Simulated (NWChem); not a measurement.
# CHAlFNO2; SMILES O=C=[N][Al]([OH])[F]

```xyz
7

Al    -0.1337    -0.9010     0.3977
F     -1.6075    -1.6197     0.2079
N      0.1194     0.6952    -0.3027
C      0.2353     1.7827    -0.7996
O      0.3573     2.8393    -1.2789
O      1.0463    -1.7381     1.2530
H      1.9392    -1.4492     1.4423
```
Atoms are numbered in this order, from 1.

Results from NWChem. Pople sets run with spherical d functions. Structure relaxed at the PBE0/def2-SVP level. GIAO values for the isolated, static molecule; σ is the absolute isotropic shielding, δ = σ(reference) − σ with the isolated reference molecule computed at the same levels (13C: tetramethylsilane, 19F: trichlorofluoromethane, 1H: tetramethylsilane, 15N: ammonia, 17O: water).

```tsv
level	σ Al1 (ppm)	δ F2 (ppm)	δ N3 (ppm)	δ C4 (ppm)	δ O5 (ppm)	δ O6 (ppm)	δ H7 (ppm)
PBE/pcSseg-1	?	?	?	?	?	?	?
B3LYP/6-31G*	529.1	-173.4	24.4	109.8	102.7	12.1	1.34
BHandHLYP/pcSseg-1	503.0	-180.2	34.3	131.7	131.9	8.5	1.88
```

**Question.** What belongs in the gaps?

**Answer.** 
- PBE/pcSseg-1, σ Al1 (ppm): 478.2
- PBE/pcSseg-1, δ F2 (ppm): -213.8
- PBE/pcSseg-1, δ N3 (ppm): 40.3
- PBE/pcSseg-1, δ C4 (ppm): 121.2
- PBE/pcSseg-1, δ O5 (ppm): 140.1
- PBE/pcSseg-1, δ O6 (ppm): 23.0
- PBE/pcSseg-1, δ H7 (ppm): 1.71
